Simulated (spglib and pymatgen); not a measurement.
**Cs₂LiBr₃ in Cmcm**

Space group Cmcm (No. 63); a = 4.449 Å, b = 24.369 Å, c = 8.119 Å, α = 90.00°, β = 90.00°, γ = 90.00°

```json
[
 {"atom": "Cs", "site": "4c", "symmetry": "m2m", "x": "0.0000", "y": "0.5049", "z": "0.2500"},
 {"atom": "Cs", "site": "4c", "symmetry": "m2m", "x": "0.0000", "y": "0.3233", "z": "0.2500"},
 {"atom": "Li", "site": "4c", "symmetry": "m2m", "x": "0.0000", "y": "0.1492", "z": "0.2500"},
 {"atom": "Br", "site": "8f", "symmetry": "m..", "x": "0.0000", "y": "0.0881", "z": "0.5025"},
 {"atom": "Br", "site": "4c", "symmetry": "m2m", "x": "0.0000", "y": "0.7044", "z": "0.2500"}
]
```

How many optical modes are there at Γ, of which symmetry, and which show in IR and Raman spectra?

Point group mmm, 12 atoms in the primitive cell, 36 modes. Γ = 6Ag + 5B1g + B2g + 6B3g + Au + 6B1u + 6B2u + 5B3u. Acoustic: B1u + B2u + B3u. IR active: 5B1u + 5B2u + 4B3u. Raman active: 6Ag + 5B1g + B2g + 6B3g. Silent: Au. (Labels as in phonopy's character tables, standard setting.)

The structure is the DFT-relaxed one (GGA, GGA+U or r2SCAN) of Materials Project entry mp-1095674. Worked out with spglib and pymatgen to 0.01 Å.
